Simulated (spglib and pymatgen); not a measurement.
## Hf2Fe3Si in P6₃/mmc

Space group P6₃/mmc (No. 194); a = b = 4.928 Å, c = 8.037 Å, α = β = 90.00°, γ = 120.00°

```tsv
atom	site	symmetry	x	y	z
Hf	4f	3m.	0.3333	0.6667	0.0638
Fe	6h	mm2	0.3396	0.1698	0.2500
Si	2a	-3m.	0.0000	0.0000	0.0000
```

### Question
Expand the sites to the full conventional cell.

### Answer
12 atoms, in fractional coordinates:

| atom | x | y | z |
|---|---|---|---|
| Hf | 0.3333 | 0.6667 | 0.0638 |
| Hf | 0.3333 | 0.6667 | 0.4362 |
| Hf | 0.6667 | 0.3333 | 0.5638 |
| Hf | 0.6667 | 0.3333 | 0.9362 |
| Fe | 0.1698 | 0.3396 | 0.7500 |
| Fe | 0.1698 | 0.8302 | 0.7500 |
| Fe | 0.3396 | 0.1698 | 0.2500 |
| Fe | 0.6604 | 0.8302 | 0.7500 |
| Fe | 0.8302 | 0.1698 | 0.2500 |
| Fe | 0.8302 | 0.6604 | 0.2500 |
| Si | 0.0000 | 0.0000 | 0.0000 |
| Si | 0.0000 | 0.0000 | 0.5000 |

The structure is the DFT-relaxed one (GGA, GGA+U or r2SCAN) of Materials Project entry mp-1223824. (spglib and pymatgen; tolerance 0.01 Å.)
